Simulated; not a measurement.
A set of related cells and their density of states at the Fermi level.

Cell A: Al2Cu (Fm-3m), 3 atoms in the cell; this is a structure built by hand that this text hasn't matched to a measured one; spin state with PBE: run without spin, k-point mesh 16×16×16 on the run's own vectors.
```xyz
3
Lattice="4.0890 0.0000 0.0000 0.0000 4.0890 0.0000 -2.0445 -2.0445 2.8919" Properties=species:S:1:pos:R:3 pbc="T T T"
Cu     0.0000     0.0000     0.0000
Al     0.0000     2.0445     1.4459
Al     2.0445     0.0000     1.4459
```

Cell B: Al2Cu (I4/mcm), 6 atoms in the cell; spin state with PBE: run without spin, k-point mesh 12×12×12 on the run's own vectors.
```
CELL_PARAMETERS angstrom
      0.00000     0.00000     4.87318
     -3.03018     3.03018     2.43659
     -3.03018    -3.03018     2.43659
ATOMIC_POSITIONS crystal
  Al 0.15835 0.18331 0.50000
  Al 0.84165 0.81669 0.50000
  Al 0.34165 0.50000 0.81669
  Al 0.65835 0.50000 0.18331
  Cu 0.75000 0.00000 0.00000
  Cu 0.25000 0.00000 0.00000
```

Computed with an electronic-structure code (plane waves, PAW), the program's default PAW set, cutoff 500 eV. The structures are at rest with PBE; other levels are single points on them. Neutral cells; Fermi-Dirac smearing of at most 0.10 eV in the solids, energies taken to zero width. The lattices are those relaxed with PBE, so at other levels the solids can be strained. The structures are the rest points that the relaxations reached, not proven lowest. A dispersion term ran beside these levels; it doesn't touch the electrons. Both spins, broadened by a Gaussian of 0.2 eV on the run's mesh.

Problem. Predict the density of states at the Fermi level (states/eV per atom) of each cell with r2SCAN.

Solution. 
| system | r2SCAN |
|---|---|
| A | 0.27 |
| B | 0.33 |

With r2SCAN the value of B exceeds that of A by 0.06 states/eV per atom.

The program is an electronic-structure code.
